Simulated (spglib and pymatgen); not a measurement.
**NdGa$_{2}$Ni$_{3}$: a form to analyse**

Here is the system:

```
NdGa2Ni3
1.0
    8.82339     0.00000     0.00000
   -4.41170     7.64128     0.00000
    0.00000     0.00000     4.08924
Nd Ga Ni
3 6 9
Direct
  0.33333   0.66667   0.50000
  0.66667   0.33333   0.50000
  0.00000   0.00000   0.00000
  0.47464   0.00000   0.00000
  0.52536   0.52536   0.00000
  0.00000   0.47464   0.00000
  0.72725   0.00000   0.50000
  0.27275   0.27275   0.50000
  0.00000   0.72725   0.50000
  0.20272   0.37205   0.00000
  0.16933   0.79728   0.00000
  0.62795   0.83067   0.00000
  0.37205   0.20272   0.00000
  0.79728   0.16933   0.00000
  0.83067   0.62795   0.00000
  0.28815   0.00000   0.50000
  0.71185   0.71185   0.50000
  0.00000   0.28815   0.50000
```

Q: Find the space group, the conventional cell and the occupied Wyckoff positions.

A: Hexagonal, point group -6m2, Pearson symbol hP18; the primitive cell holds 18 atoms. Sites, in one of the equivalent choices of origin:

Space group P-62m (No. 189); a = b = 8.823 Å, c = 4.089 Å, α = β = 90.00°, γ = 120.00°

```json
[
 {"atom": "Nd", "site": "2d", "symmetry": "-6..", "x": "0.3333", "y": "0.6667", "z": "0.5000"},
 {"atom": "Nd", "site": "1a", "symmetry": "-62m", "x": "0.0000", "y": "0.0000", "z": "0.0000"},
 {"atom": "Ga", "site": "3f", "symmetry": "m2m", "x": "0.0000", "y": "0.4746", "z": "0.0000"},
 {"atom": "Ga", "site": "3g", "symmetry": "m2m", "x": "0.2728", "y": "0.2728", "z": "0.5000"},
 {"atom": "Ni", "site": "6j", "symmetry": "m..", "x": "0.2027", "y": "0.3721", "z": "0.0000"},
 {"atom": "Ni", "site": "3g", "symmetry": "m2m", "x": "0.7119", "y": "0.7119", "z": "0.5000"}
]
```

The structure is the DFT-relaxed one (GGA, GGA+U or r2SCAN) of Materials Project entry mp-1220258. (spglib and pymatgen; tolerance 0.01 Å.)
